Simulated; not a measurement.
The C2–H5 bond of CHF3 (SMILES FC(F)F) is stretched (multiplicity 1, the rest rigid).
Geometry at rest (charge 0, multiplicity 1):
```csv
atom,x (Å),y (Å),z (Å)
F,1.1139,-0.5853,-0.1025
C,0.0064,0.0274,0.3383
F,-1.0586,-0.6859,-0.0532
F,-0.0626,1.2401,-0.2281
H,0.0270,0.1155,1.4248
```

Cores are frozen in the correlated methods.

Codes used: the program. Values without a source in brackets are computed.

Energies above the point at 1.090 Å (the B3LYP-D3(BJ) bond length), FIC-MRCISD+Q on CASSCF(2,2)/cc-pVTZ (kcal/mol): 5.29 at 0.981 Å; 4.24 at 1.199 Å; 114.51 at 3.489 Å.

Task: Take the last value as the depth D of a Morse curve D(1 − e^(−a(R − R₀)))², fit a and R₀ to the two near points, and test it at 1.472 and 1.908 Å.

Result: 
With D = 114.5, both near points (counted from the curve's value at 1.090 Å) are met by a = 1.87 Å⁻¹ and R₀ = 1.085 Å, so k = 2Da² = 804 kcal/(mol Å²). The curve then gives 30.4 and 70.7 kcal/mol; the level itself gives 30.9 and 74.5, so Morse is off by -0.5 and -3.8.
